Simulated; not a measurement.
C2H6Ge, SMILES `[CH3][Ge][CH3]` (excited triplet) (charge 0, multiplicity 3). This triplet is an excited state, 1.16 eV above the relaxed singlet at the level frozen-core CCSD(T)/cc-pVDZ // B3LYP-D3(BJ)/def2-TZVP.

All values below come from an electronic-structure code with HSE06/cc-pVTZ // B3LYP-D3(BJ)/def2-TZVP.

Input for the program:
```yaml
crystal:
  periodic: [false, false, false]
  atoms:
    - { symbol: C, position_ang: [1.707505, -0.039666, -0.134683] }
    - { symbol: Ge, position_ang: [0.079894, -0.21393, 1.01978] }
    - { symbol: C, position_ang: [-1.706378, 0.037286, 0.148924] }
    - { symbol: H, position_ang: [2.597076, -0.208335, 0.468751] }
    - { symbol: H, position_ang: [1.663007, -0.783998, -0.930052] }
    - { symbol: H, position_ang: [1.741747, 0.964571, -0.55761] }
    - { symbol: H, position_ang: [-1.82441, -0.702033, -0.643622] }
    - { symbol: H, position_ang: [-2.491084, -0.099228, 0.890219] }
    - { symbol: H, position_ang: [-1.767356, 1.045336, -0.261709] }
basis:
  gaussian: { orbitals: cc-pVTZ }
hamiltonian:
  xc: hse06
magnetization:
  spin_polarized: true
  initial_magnetization: 2
```

Output:

```
Functional definition: HSE06
1120 factors; their error is unknown
104 factors; integrals over basis functions are off by at most 5.9e-7 eV
mean field evaluation 1: about -58669.0291 eV, gradient 4.8e1 eV
mean field evaluation 2: about -58659.6142 eV, gradient 6.0e1 eV
mean field evaluation 4: about -58679.7783 eV, gradient 2.1e0 eV
mean field evaluation 8: about -58679.9956 eV, gradient 5.1e-2 eV
mean field evaluation 16: about -58679.9956 eV, gradient 2.1e-5 eV
mean field -58679.99564569 eV, -2156.4500652496 hartree, gradient 2.1e-5 eV, S^2 2.002314; 0 other end points of the search recorded, 0 dependent functions left out
reference -58679.99568406 eV, -2156.4500666596 hartree; 26, 24 occupied and 161, 163 virtual orbitals, 1120 factors
Total energy: -58679.99568406 eV, -2156.4500666596 hartree
```
